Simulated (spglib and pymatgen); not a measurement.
```cif
data_K2Mn2O18P6
_chemical_formula_sum 'K2 Mn2 P6 O18'
_space_group_name_H-M_alt 'P-6c2'
_space_group_IT_number 188
_space_group_name_Hall 'P -6c 2'
_cell_length_a 6.76045
_cell_length_b 6.76045
_cell_length_c 10.18439
_cell_angle_alpha 90.000
_cell_angle_beta 90.000
_cell_angle_gamma 120.000
loop_
_atom_site_label
_atom_site_type_symbol
_atom_site_symmetry_multiplicity
_atom_site_Wyckoff_symbol
_atom_site_fract_x
_atom_site_fract_y
_atom_site_fract_z
_atom_site_occupancy
K1 K 2 a 0.00000 0.00000 0.00000 1
Mn1 Mn 2 e 0.66667 0.33333 0.00000 1
P1 P 6 k 0.05466 0.61517 0.25000 1
O1 O 12 l 0.66502 0.06576 0.12347 1
O2 O 6 k 0.14136 0.43166 0.25000 1
```

### Question
Describe the stacking of atomic layers parallel to (001) and the surface mesh of an ideal cut.

### Answer
Surface mesh 6.760 Å × 6.760 Å, angle 120.0°, area 39.58 Å². The stacking repeats (up to a lateral shift) every 10.184 Å. Layers (atoms within 0.1 Å grouped), per mesh:

| layer | height (Å) | atoms | gap to next (Å) |
|---|---|---|---|
| 1 | 0.00 | O3 P3 | 1.29 |
| 2 | 1.29 | O3 | 1.26 |
| 3 | 2.55 | K Mn | 1.26 |
| 4 | 3.80 | O3 | 1.29 |
| 5 | 5.09 | O3 P3 | 1.29 |
| 6 | 6.38 | O3 | 1.26 |
| 7 | 7.64 | K Mn | 1.26 |
| 8 | 8.90 | O3 | 1.29 |

Structure: Materials Project mp-1211527, relaxed with DFT. By spglib and pymatgen, symprec 0.01 Å.
